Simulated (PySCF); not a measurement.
Gas-phase reaction: 2 WO2Cl2 + NO2 ⇌ W2O6 + 2 Cl2 + N

Energies from PySCF (xtb for GFN2), thermal terms from the rigid-rotor harmonic-oscillator model, ideal gas at 1 bar. † marks an energy on the PBE0/def2-TZVP geometry and frequencies; other levels use their own. MP2 and CCSD(T) freeze the core. Open shells (unrestricted): NO2 (multiplicity 2), N (multiplicity 4); the rest are closed-shell singlets. GFN2 has no spin-polarisation term. W: scalar-relativistic def2 core potential, no spin-orbit coupling. W2O6: computed as isolated molecules; such fragments, hydroxides, amides, oligomers or adducts are transient or little studied in the gas. MP2 isn't extrapolated to the basis-set limit; its ΔH°(298 K) is 650.9 kJ in def2-SVP and 602.1 kJ in def2-TZVPP. CCSD(T) isn't extrapolated to the basis-set limit. The harmonic model lacks anharmonicity and excited electronic states, which grow with temperature; levels with a mode under 35 cm⁻¹ are left out. Soft modes under 120 cm⁻¹ make the harmonic entropy rough for WO2Cl2, W2O6. Warning, large T1 diagnostic: W2O6, WO2Cl2 (CCSD(T)/def2-SVP†).

```tsv
level	ΔE electronic, kJ	ΔH°(298 K), kJ	ΔS°(298 K), J/K	ΔG°(600 K), kJ
CCSD(T)/def2-SVP†	595	586	68	544
GFN2-xTB	1015	1000	93	942
HF/def2-TZVP†	320	311	68	269
M06-2X/def2-TZVP†	558	549	68	507
MP2/def2-SVP†	660	651	68	609
MP2/def2-TZVPP†	611	602	68	560
PBE/def2-TZVP†	680	671	68	629
PBE0/def2-QZVP†	609	600	68	558
r2SCAN/def2-TZVP†	633	625	68	582
ωB97M-V/def2-TZVP†	574	566	68	523
```
ΔH° is lowest at HF/def2-TZVP† and highest at GFN2-xTB. No reference value is set beside these.
